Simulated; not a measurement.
# Te on Y(0001): change of the work function, part 2 of 5

How does Te on the hcp site change the work function of Y(0001) as the layer fills?

Plane-wave DFT, PBE, built-in PAW.

So far, work function, upper face (eV): step 2 (the clean slab) 3.35.

## 3. Adsorbate added, k-mesh 4×4×1, coverage 0.111 ML

System of this step: Te/Y(0001). The cell holds 37 atoms: 36 Y and 1 Te. Cell: a = 10.950 Å, b = 10.950 Å, c = 29.256 Å, α = 90.0°, β = 90.0°, γ = 60.0°. Vacuum lies along c.

The clean slab as it ended is repeated in the plane and the adsorbate is set on one face; the cell's size fixes the coverage, and the k-mesh shrinks with it to keep the sampling density about even. Adsorbate and upper layers relax, since the dipole depends on the height.

input.yaml

```yaml
crystal:
  lattice:
    - [10.95, 0.0, 0.0]
    - [5.475, 9.4829781714, 0.0]
    - [0.0, 0.0, 29.2557153548]
  atoms:
    - { symbol: "Y", position: [0.2222222222, 0.2222222222, 0.3076321974] }
    - { symbol: "Y", position: [0.0, 0.0, 0.4056327065] }
    - { symbol: "Y", position: [0.2222222222, 0.2222222222, 0.5045395522] }
    - { symbol: "Y", position: [0.0, 0.0, 0.5992569962] }
    - { symbol: "Y", position: [0.2222222222, 0.5555555556, 0.3076321974] }
    - { symbol: "Y", position: [0.0, 0.3333333333, 0.4056327065] }
    - { symbol: "Y", position: [0.2222222222, 0.5555555556, 0.5045395522] }
    - { symbol: "Y", position: [0.0, 0.3333333333, 0.5992569962] }
    - { symbol: "Y", position: [0.2222222222, 0.8888888889, 0.3076321974] }
    - { symbol: "Y", position: [0.0, 0.6666666667, 0.4056327065] }
    - { symbol: "Y", position: [0.2222222222, 0.8888888889, 0.5045395522] }
    - { symbol: "Y", position: [0.0, 0.6666666667, 0.5992569962] }
    - { symbol: "Y", position: [0.5555555556, 0.2222222222, 0.3076321974] }
    - { symbol: "Y", position: [0.3333333333, 0.0, 0.4056327065] }
    - { symbol: "Y", position: [0.5555555556, 0.2222222222, 0.5045395522] }
    - { symbol: "Y", position: [0.3333333333, 0.0, 0.5992569962] }
    - { symbol: "Y", position: [0.5555555556, 0.5555555556, 0.3076321974] }
    - { symbol: "Y", position: [0.3333333333, 0.3333333333, 0.4056327065] }
    - { symbol: "Y", position: [0.5555555556, 0.5555555556, 0.5045395522] }
    - { symbol: "Y", position: [0.3333333333, 0.3333333333, 0.5992569962] }
    - { symbol: "Y", position: [0.5555555556, 0.8888888889, 0.3076321974] }
    - { symbol: "Y", position: [0.3333333333, 0.6666666667, 0.4056327065] }
    - { symbol: "Y", position: [0.5555555556, 0.8888888889, 0.5045395522] }
    - { symbol: "Y", position: [0.3333333333, 0.6666666667, 0.5992569962] }
    - { symbol: "Y", position: [0.8888888889, 0.2222222222, 0.3076321974] }
    - { symbol: "Y", position: [0.6666666667, 0.0, 0.4056327065] }
    - { symbol: "Y", position: [0.8888888889, 0.2222222222, 0.5045395522] }
    - { symbol: "Y", position: [0.6666666667, 0.0, 0.5992569962] }
    - { symbol: "Y", position: [0.8888888889, 0.5555555556, 0.3076321974] }
    - { symbol: "Y", position: [0.6666666667, 0.3333333333, 0.4056327065] }
    - { symbol: "Y", position: [0.8888888889, 0.5555555556, 0.5045395522] }
    - { symbol: "Y", position: [0.6666666667, 0.3333333333, 0.5992569962] }
    - { symbol: "Y", position: [0.8888888889, 0.8888888889, 0.3076321974] }
    - { symbol: "Y", position: [0.6666666667, 0.6666666667, 0.4056327065] }
    - { symbol: "Y", position: [0.8888888889, 0.8888888889, 0.5045395522] }
    - { symbol: "Y", position: [0.6666666667, 0.6666666667, 0.5992569962] }
    - { symbol: Te, position: [0.2222222222, 0.2222222222, 0.6923678026] }
kpoints:
  mp_grid: { grid: [4, 4, 1] }
hamiltonian:
  xc: pbe
scf:
  occupations: { method: fermi_dirac, width: 0.1 }
  convergence: { dr2_threshold: 1.0e-08 }
efield:
  axis: 3
  dipole_correction: true
  ramp_position: 0.97
  ramp_width: 0.06
relax:
  f_tol: 0.02
  max_steps: 60
  constraints:
    - { sites: [0, 1, 4, 5, 8, 9, 12, 13, 16, 17, 20, 21, 24, 25, 28, 29, 32, 33] }
output:
  bader: true
  write_potential: true
  write_density: true
  volumetric_format: npy
```

Launch:

```bash
$ dft run input.yaml --threads 4 --pin off --max-ram 12288MiB --backend cpu --events-out ev --progress --plain --runs-dir out
```

Numbers of over 12 decimals in the logs are rounded to 6 here.

The log of the run:

```text
[...]
Crystal: 37 atoms, lattice volume = 3037.873 Å³
Basis set: ecut = 420 eV, 59353 PW (Γ), exchange–correlation on 150×150×400 points (8 copies of the dense FFT grid, shifted against one another)
Bands: 248, of which v1, the nominal top of the filled ones, is band 206 counted from 1 (205 counted from 0)
Symmetry: 6 space group operations
[...]
k-points: 4 of 16 (time reversal used)
[...]
SCF iter   1: F=—  HF=-145522.829061 eV  |F-HF|=—  |Δ(HF+E_count)|=         —  Δρ=3.24e-3  dr2=9.36e0  ethr=1.77e-3  p=-0.252 e·Å  D=-1.50e-2 V/Å  ΔV_dip=0.44 eV  dr2_dipole=1.42e0  V_vac-E_F(+/−)=3.44/3.00 eV  ⟨swp⟩=11.2  Hψ=4587  notcnv=0
[...]
SCF iter  11: F=-145522.610448 eV  HF=-145522.610448 eV  |F-HF|=2.30e-9  |Δ(HF+E_count)|=   7.15e-8  Δρ=1.98e-7  dr2=3.02e-9  ethr=2.43e-12  p=-0.369 e·Å  D=-2.20e-2 V/Å  ΔV_dip=0.64 eV  dr2_dipole=6.59e-10  V_vac-E_F(+/−)=4.01/3.37 eV  ⟨swp⟩=18.0  Hψ=10499  notcnv=0
SCF 1 converged in 11 iterations: F = -145522.610448 eV  dr2 = 3.02e-9
[...]
relax step   1: F+E_penalty+E_count = -145522.61044806 eV  Δ(F+E_penalty+E_count) = +0.000e0 eV  max|allowed force component| = 1.972e0 eV/Å  Δτ_max = 0.0000 Å  (11 SCF iters, accepted)
[...]
SCF iter  10: F=-145523.068806 eV  HF=-145523.068806 eV  |F-HF|=4.66e-10  |Δ(HF+E_count)|=   1.69e-8  Δρ=1.95e-7  dr2=4.05e-9  ethr=2.43e-12  p=-0.280 e·Å  D=-1.67e-2 V/Å  ΔV_dip=0.49 eV  dr2_dipole=1.27e-11  V_vac-E_F(+/−)=3.85/3.37 eV  ⟨swp⟩=11.0  Hψ=7460  notcnv=0
SCF 2 converged in 10 iterations: F = -145523.068806 eV  dr2 = 4.05e-9
relax step   2: F+E_penalty+E_count = -145523.06880584 eV  Δ(F+E_penalty+E_count) = -4.584e-1 eV  max|allowed force component| = 1.243e0 eV/Å  Δτ_max = 0.1949 Å  (10 SCF iters, accepted)
SCF iter   1: F=—  HF=-145523.266059 eV  |F-HF|=—  |Δ(HF+E_count)|=         —  Δρ=1.28e-3  dr2=2.54e-1  ethr=5.97e-4  p=-0.280 e·Å  D=-1.67e-2 V/Å  ΔV_dip=0.49 eV  dr2_dipole=7.26e-6  V_vac-E_F(+/−)=3.85/3.37 eV  ⟨swp⟩=4.8  Hψ=2338  notcnv=0
[...]
SCF iter  10: F=-145523.229578 eV  HF=-145523.229578 eV  |F-HF|=2.65e-9  |Δ(HF+E_count)|=   9.55e-9  Δρ=1.75e-7  dr2=2.63e-9  ethr=2.43e-12  p=-0.204 e·Å  D=-1.22e-2 V/Å  ΔV_dip=0.36 eV  dr2_dipole=8.10e-11  V_vac-E_F(+/−)=3.72/3.37 eV  ⟨swp⟩=10.8  Hψ=7949  notcnv=0
SCF 3 converged in 10 iterations: F = -145523.229578 eV  dr2 = 2.63e-9
relax step   3: F+E_penalty+E_count = -145523.22957800 eV  Δ(F+E_penalty+E_count) = -1.608e-1 eV  max|allowed force component| = 1.250e-1 eV/Å  Δτ_max = 0.1948 Å  (10 SCF iters, accepted)
[...]
relax step   4: F+E_penalty+E_count = -145523.24003295 eV  Δ(F+E_penalty+E_count) = -1.045e-2 eV  max|allowed force component| = 3.100e-2 eV/Å  Δτ_max = 0.0669 Å  (9 SCF iters, accepted)
SCF iter   1: F=—  HF=-145523.241461 eV  |F-HF|=—  |Δ(HF+E_count)|=         —  Δρ=2.25e-4  dr2=2.37e-2  ethr=2.62e-5  p=-0.201 e·Å  D=-1.20e-2 V/Å  ΔV_dip=0.35 eV  dr2_dipole=1.11e-3  V_vac-E_F(+/−)=3.72/3.37 eV  ⟨swp⟩=2.0  Hψ=1467  notcnv=0
[...]
SCF iter   8: F=-145523.240693 eV  HF=-145523.240693 eV  |F-HF|=2.97e-9  |Δ(HF+E_count)|=   3.56e-8  Δρ=2.29e-7  dr2=7.86e-9  ethr=2.43e-12  p=-0.201 e·Å  D=-1.20e-2 V/Å  ΔV_dip=0.35 eV  dr2_dipole=1.12e-10  V_vac-E_F(+/−)=3.72/3.37 eV  ⟨swp⟩=11.0  Hψ=7444  notcnv=0
SCF 5 converged in 8 iterations: F = -145523.240693 eV  dr2 = 7.86e-9
relax step   5: F+E_penalty+E_count = -145523.24069336 eV  Δ(F+E_penalty+E_count) = -6.604e-4 eV  max|allowed force component| = 7.356e-3 eV/Å  Δτ_max = 0.0112 Å  (8 SCF iters, accepted)
NSCF: frozen V_eff on 4 k-points
[...]
SCF converged after 8 iterations
Free energy (F): -145523.240693 eV
[...]
Internal energy: -145520.600931 eV  (E = F + TS)
E sigma→0 (E₀):  -145521.920812 eV
Entropy (-TS):   -2.639762 eV (-71.345 meV/atom)
Fermi energy:    1.734802 eV
Dipole field:    D = -0.011955 V/Å  (p = -0.200709 e·Å, saw-weighted, corrected)
Work function:   Φ+ = 3.7169 eV   Φ− = 3.3671 eV
[...]
--- Forces (eV/Å), atoms counted from 1 ---
  atom   1  Y      0.00000000    -0.00000000     0.18987523
  atom   2  Y      0.00933871     0.00539171    -0.16491421
  atom   3  Y     -0.00000000    -0.00000000     0.00735647
  atom   4  Y      0.00053080     0.00030646    -0.00201751
  atom   5  Y     -0.00072891    -0.00002444     0.18038912
  atom   6  Y     -0.01303823     0.00752762    -0.20741228
  atom   7  Y      0.00058291    -0.00053652     0.00124108
  atom   8  Y     -0.00034695     0.00020031    -0.00106116
  atom   9  Y     -0.00034329     0.00064348     0.18038912
  atom  10  Y     -0.00000000    -0.01078342    -0.16491421
  atom  11  Y      0.00075609    -0.00023656     0.00124108
  atom  12  Y     -0.00000000    -0.00061291    -0.00201751
  atom  13  Y     -0.00038563    -0.00061904     0.18038912
  atom  14  Y     -0.00000000    -0.01505525    -0.20741228
  atom  15  Y     -0.00017318     0.00077308     0.00124108
  atom  16  Y      0.00000000    -0.00040062    -0.00106116
  atom  17  Y      0.00000000    -0.00000000     0.17557827
  atom  18  Y      0.01303823     0.00752762    -0.20741228
  atom  19  Y      0.00000000    -0.00000000     0.00008058
  atom  20  Y      0.00034695     0.00020031    -0.00106116
  atom  21  Y      0.00034329     0.00064348     0.18038912
  atom  22  Y     -0.00928453     0.00536042    -0.16988214
  atom  23  Y     -0.00075609    -0.00023656     0.00124108
  atom  24  Y     -0.00022731     0.00013124     0.00074153
  atom  25  Y      0.00038563    -0.00061904     0.18038912
  atom  26  Y     -0.00933871     0.00539171    -0.16491421
  atom  27  Y      0.00017318     0.00077308     0.00124108
  atom  28  Y     -0.00053080     0.00030646    -0.00201751
  atom  29  Y      0.00072891    -0.00002444     0.18038912
  atom  30  Y     -0.00000000    -0.01072085    -0.16988214
  atom  31  Y     -0.00058291    -0.00053652     0.00124108
  atom  32  Y     -0.00000000    -0.00026248     0.00074153
  atom  33  Y      0.00000000    -0.00000000     0.17236304
  atom  34  Y      0.00928453     0.00536042    -0.16988214
  atom  35  Y      0.00000000    -0.00000000     0.00033041
  atom  36  Y      0.00022731     0.00013124     0.00074153
  atom  37  Te    -0.00000000     0.00000000    -0.00170464
  max |Σ_I F_I| component: 2.32e-5 eV/Å
--- Band table (eV) ---
  k-point 0: bands = [... 202 lower, 1.6401, 1.6490, 1.6636, 1.6809, 1.6809, 1.7351, 1.7436, 1.7436, ... 38 higher]
  k-point 1: bands = [... 202 lower, 1.6510, 1.6663, 1.6689, 1.7080, 1.7085, 1.7709, 1.7884, 1.8111, ... 38 higher]
  k-point 2: bands = [... 202 lower, 1.6934, 1.6942, 1.6970, 1.7049, 1.7099, 1.7181, 1.8471, 1.8586, ... 38 higher]
  k-point 3: bands = [... 202 lower, 1.6687, 1.6851, 1.7193, 1.7255, 1.7347, 1.7389, 1.7589, 1.8178, ... 38 higher]
--- Relaxed structure (5 steps of the walk, 5 accepted, 0 SCFs on fresh bases) ---
  F+E_penalty+E_count = -145523.24069336 eV   max|allowed force component| = 7.356e-3 eV/Å
  atoms:
    - { symbol: Y, position: [0.222222, 0.222222, 0.3076321974] }
    - { symbol: Y, position: [-1.1111125783211261e-11, -1.111112578321126e-11, 0.4056327065] }
    - { symbol: Y, position: [0.222222, 0.222222, 0.503002] }
    - { symbol: Y, position: [-0.00265314, -0.00265314, 0.599003] }
    - { symbol: Y, position: [0.222222, 0.555556, 0.3076321974] }
    - { symbol: Y, position: [2.2222224060897133e-11, 0.333333, 0.4056327065] }
    - { symbol: Y, position: [0.222148, 0.555704, 0.504695] }
    - { symbol: Y, position: [0.00325367, 0.331706, 0.600760] }
    - { symbol: Y, position: [0.222222, 0.888889, 0.3076321974] }
    - { symbol: Y, position: [-1.1111112030448567e-11, 0.666667, 0.4056327065] }
    - { symbol: Y, position: [0.222148, 0.888815, 0.504695] }
    - { symbol: Y, position: [-0.00265314, 0.671973, 0.599003] }
    - { symbol: Y, position: [0.555556, 0.222222, 0.3076321974] }
    - { symbol: Y, position: [0.333333, 2.2222210308134437e-11, 0.4056327065] }
    - { symbol: Y, position: [0.555704, 0.222148, 0.504695] }
    - { symbol: Y, position: [0.331706, 0.00325367, 0.600760] }
    - { symbol: Y, position: [0.555556, 0.555556, 0.3076321974] }
    - { symbol: Y, position: [0.333333, 0.333333, 0.4056327065] }
    - { symbol: Y, position: [0.555556, 0.555556, 0.504529] }
    - { symbol: Y, position: [0.331706, 0.331706, 0.600760] }
    - { symbol: Y, position: [0.555556, 0.888889, 0.3076321974] }
    - { symbol: Y, position: [0.333333, 0.666667, 0.4056327065] }
    - { symbol: Y, position: [0.555704, 0.888815, 0.504695] }
    - { symbol: Y, position: [0.334231, 0.666218, 0.598925] }
    - { symbol: Y, position: [0.888889, 0.222222, 0.3076321974] }
    - { symbol: Y, position: [0.666667, -1.111112578321126e-11, 0.4056327065] }
    - { symbol: Y, position: [0.888815, 0.222148, 0.504695] }
    - { symbol: Y, position: [0.671973, -0.00265314, 0.599003] }
    - { symbol: Y, position: [0.888889, 0.555556, 0.3076321974] }
    - { symbol: Y, position: [0.666667, 0.333333, 0.4056327065] }
    - { symbol: Y, position: [0.888815, 0.555704, 0.504695] }
    - { symbol: Y, position: [0.666218, 0.334231, 0.598925] }
    - { symbol: Y, position: [0.888889, 0.888889, 0.3076321974] }
    - { symbol: Y, position: [0.666667, 0.666667, 0.4056327065] }
    - { symbol: Y, position: [0.888889, 0.888889, 0.504003] }
    - { symbol: Y, position: [0.666218, 0.666218, 0.598925] }
    - { symbol: Te, position: [0.222222, 0.222222, 0.677013] }
--- Bader charges: 37 sites ---
  site symbol  charge [e]  shift [e] shared [e]
     0      Y     -0.0798     0.0000    -0.1091
     1      Y      0.1959     0.0000     0.1046
     2      Y      0.0855     0.0000     0.0135
     3      Y     -0.1099     0.0000    -0.1410
     4      Y     -0.0713     0.0000    -0.0998
     5      Y      0.1925     0.0000     0.0972
     6      Y      0.2346     0.0000     0.1062
     7      Y      0.4269     0.0000     0.4001
     8      Y     -0.0711     0.0000    -0.0996
     9      Y      0.1958     0.0000     0.1045
    10      Y      0.2346     0.0000     0.1062
    11      Y     -0.1099     0.0000    -0.1410
    12      Y     -0.0713     0.0000    -0.0998
    13      Y      0.1925     0.0000     0.0972
    14      Y      0.2346     0.0000     0.1062
    15      Y      0.4269     0.0000     0.4000
    16      Y     -0.0663     0.0000    -0.0956
    17      Y      0.1925     0.0000     0.0972
    18      Y      0.2597     0.0000     0.0900
    19      Y      0.4270     0.0000     0.4001
    20      Y     -0.0712     0.0000    -0.0997
    21      Y      0.1840     0.0000     0.0939
    22      Y      0.2346     0.0000     0.1062
    23      Y     -0.0756     0.0000    -0.1021
    24      Y     -0.0711     0.0000    -0.0997
    25      Y      0.1958     0.0000     0.1045
    26      Y      0.2346     0.0000     0.1062
    27      Y     -0.1099     0.0000    -0.1410
    28      Y     -0.0712     0.0000    -0.0997
    29      Y      0.1840     0.0000     0.0939
    30      Y      0.2346     0.0000     0.1062
    31      Y     -0.0756     0.0000    -0.1021
    32      Y     -0.0851     0.0000    -0.1149
    33      Y      0.1840     0.0000     0.0940
    34      Y      0.2845     0.0000     0.0856
    35      Y     -0.0756     0.0000    -0.1021
    36     Te     -1.2663     0.0000    -1.2663
  maxima off the nuclei: 20, with 2.5541 electrons
  on the straight line to a nucleus their density falls by 3.2e-4 to 3.7e-3 of itself; PAW files or a low cutoff
  can make one that falls by little (a run on other files and one at a higher cutoff tell): if they did, read the shared
  charge, to which what the maxima have on the atom's side is counted
  estimated error of the sums over rays = 7.2e-4 e
```

Wall time 12 min (4 threads of Arm Neoverse V1, shared host); peak memory 9.1 GiB; 46 min of CPU time.

Relaxation path:

```csv
step,energy less that of the first step (eV),largest force component (eV/Å)
1,0.0000,1.9716
2,-0.4584,1.2426
3,-0.6191,0.1250
4,-0.6296,0.0310
5,-0.6302,0.0074
```

Forces are held to the 6 operations that the run works with; a distortion that breaks them can't arise in this run.

The atoms that moved most (Å):

```
atom      dx      dy      dz  length
Te37   0.000   0.000  -0.449   0.449
 Y20  -0.027  -0.015   0.044   0.054
  Y8   0.027  -0.015   0.044   0.054
 Y16   0.000   0.031   0.044   0.054
  Y4  -0.044  -0.025  -0.007   0.051
 Y12   0.000   0.050  -0.007   0.051
 Y28   0.044  -0.025  -0.007   0.051
  Y3   0.000   0.000  -0.045   0.045
```

Final coordinates:

```cif
data_structure
_symmetry_space_group_name_H-M 'P 1'
_symmetry_Int_Tables_number 1
_cell_length_a 10.9500
_cell_length_b 10.9500
_cell_length_c 29.2557
_cell_angle_alpha 90.000
_cell_angle_beta 90.000
_cell_angle_gamma 60.000
_cell_volume 3037.87
loop_
_atom_site_label
_atom_site_type_symbol
_atom_site_fract_x
_atom_site_fract_y
_atom_site_fract_z
_atom_site_occupancy
Y1 Y 0.22222 0.22222 0.30763 1
Y2 Y 0.00000 0.00000 0.40563 1
Y3 Y 0.22222 0.22222 0.50300 1
Y4 Y 0.99735 0.99735 0.59900 1
Y5 Y 0.22222 0.55556 0.30763 1
Y6 Y 0.00000 0.33333 0.40563 1
Y7 Y 0.22215 0.55570 0.50469 1
Y8 Y 0.00325 0.33171 0.60076 1
Y9 Y 0.22222 0.88889 0.30763 1
Y10 Y 0.00000 0.66667 0.40563 1
Y11 Y 0.22215 0.88881 0.50469 1
Y12 Y 0.99735 0.67197 0.59900 1
Y13 Y 0.55556 0.22222 0.30763 1
Y14 Y 0.33333 0.00000 0.40563 1
Y15 Y 0.55570 0.22215 0.50469 1
Y16 Y 0.33171 0.00325 0.60076 1
Y17 Y 0.55556 0.55556 0.30763 1
Y18 Y 0.33333 0.33333 0.40563 1
Y19 Y 0.55556 0.55556 0.50453 1
Y20 Y 0.33171 0.33171 0.60076 1
Y21 Y 0.55556 0.88889 0.30763 1
Y22 Y 0.33333 0.66667 0.40563 1
Y23 Y 0.55570 0.88881 0.50469 1
Y24 Y 0.33423 0.66622 0.59893 1
Y25 Y 0.88889 0.22222 0.30763 1
Y26 Y 0.66667 0.00000 0.40563 1
Y27 Y 0.88881 0.22215 0.50469 1
Y28 Y 0.67197 0.99735 0.59900 1
Y29 Y 0.88889 0.55556 0.30763 1
Y30 Y 0.66667 0.33333 0.40563 1
Y31 Y 0.88881 0.55570 0.50469 1
Y32 Y 0.66622 0.33423 0.59893 1
Y33 Y 0.88889 0.88889 0.30763 1
Y34 Y 0.66667 0.66667 0.40563 1
Y35 Y 0.88889 0.88889 0.50400 1
Y36 Y 0.66622 0.66622 0.59893 1
Te37 Te 0.22222 0.22222 0.67701 1
```

Numbers from this step:

| Quantity | Value |
| --- | --- |
| energy at zero smearing | -145521.9208 eV |
| work function, upper face | 3.717 eV |
| work function, lower face | 3.367 eV |
| dipole along the normal | -0.2007 e·Å |
| step between the vacuum levels | 0.3498 eV |

Running mean over 2.867 Å of the planar mean; the ramp of the sawtooth is left out. Electron's electrostatic potential energy less the Fermi level against z:

```
z (Å)  electron's electrostatic potential energy less the Fermi level (eV)
    4                                                                 3.36
    5                                                                 3.32
    6                                                                 3.02
    7                                                                 1.15
    8                                                                -4.08
    9                                                                -5.83
   10                                                                -5.57
   11                                                                -5.44
   12                                                                -5.48
   13                                                                -5.44
   14                                                                -5.44
   15                                                                -5.51
   16                                                                -5.88
   17                                                                -5.83
   18                                                                -5.69
   19                                                                -1.89
   20                                                                 2.15
   21                                                                 3.22
   22                                                                 3.59
   23                                                                 3.71
   24                                                                 3.72
   25                                                                 3.72
   26                                                                 3.72
```

The relaxation took 5 steps and lowered the energy by 0.63 eV; the largest force on the free atoms ends at 0.0074 eV/Å.

The covered face has 3.72 eV, +0.36 eV against the clean one; the bare back face has moved by +0.00 eV, a measure of how thin the slab is.

(Part 2 of 5 ends here.)

[Logs are printed without paths, hosts, clocks, repeated set-up lines and the standing remarks that a program may print on its own settings, such as how far it seeks lower states.]

[Hosts, paths, dates, database ids (printed as entryN), source tags and the programs' standing remarks are cut or masked in the printed files.]

[Maps of the electrostatic potential energy from the program leave out the sawtooth potential of an applied field or a dipole correction, so their vacuum need not be flat; planar profiles and work functions include it.]
